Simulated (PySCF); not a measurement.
Al2(mu-Cl)2(H)4 (Al2Cl2H4), SMILES [Cl][AlH2].[AlH2][Cl] (of the two monomers; the molecule is their bridged dimer), neutral, multiplicity 1. Atoms are numbered in the order given.

```xyz
8

Al     0.0000     0.0000     1.6427
Al     0.0000     0.0000    -1.6427
Cl     0.0000     1.6366     0.0000
H     -1.4169     0.0000     2.3333
H      1.4169     0.0000     2.3333
Cl     0.0000    -1.6366     0.0000
H     -1.4169     0.0000    -2.3333
H      1.4169     0.0000    -2.3333
```

Coordinates come from a PBE0-D3(BJ)/def2-SVP optimisation. The isomer is the one that the SMILES or the coordinates give; other isomers of the formula were not compared.

Two levels are set side by side: PBE/pcSseg-1 (PySCF) and PBE0/pcSseg-1 (PySCF). GIAO shifts against HCl (³⁵Cl), TMS (¹H) at the same level; non-relativistic, no solvent, atoms listed together averaged. Without spin–orbit terms, shifts of atoms bonded to Cl or Br come out too high at both levels. Differences are taken from unrounded values.

| quantity | PBE |
|---|---|
| δ(³⁵Cl) of Cl3, Cl6 (ppm) | 22.9 |
| δ(¹H) of H4, H5, H7, H8 (ppm) | 5.20 |

Problem. These are the PBE values. What does PBE0 give? (Estimate from the structure and the level; the computed values follow.)

Solution. 
| quantity | PBE0 | PBE minus PBE0 |
|---|---|---|
| δ(³⁵Cl) of Cl3, Cl6 (ppm) | 9.1 | 13.8 |
| δ(¹H) of H4, H5, H7, H8 (ppm) | 5.02 | 0.18 |

Rough cost on one machine, each run with all the roots and properties that it gave: PBE0 against PBE within a factor of 2.
